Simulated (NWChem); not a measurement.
```tsv
	SMILES	formula	geometry optimised at
A	O[Si@@H]1C=CO1	C2H4O2Si	PBE0/def2-SVP
B	ClC(C)(Cl)Cl	C2H3Cl3	PBE0/def2-SVP
C	CC=C=C(F)F	C4H4F2	PBE0/def2-SVP
D	N1=CO[Si@H]1CF	C2H4FNOSi	PBE0/def2-SVP
```

Q: Rank by solvation free energy in water, lowest first, as NWChem gives it at B3LYP/def2-SVP with SMD on gas-phase geometries. Flexible species stand in one conformer each, which need not be the lowest.

A: D (-5.2 kcal/mol), A (-4.5 kcal/mol), B (-0.3 kcal/mol), C (2.1 kcal/mol)
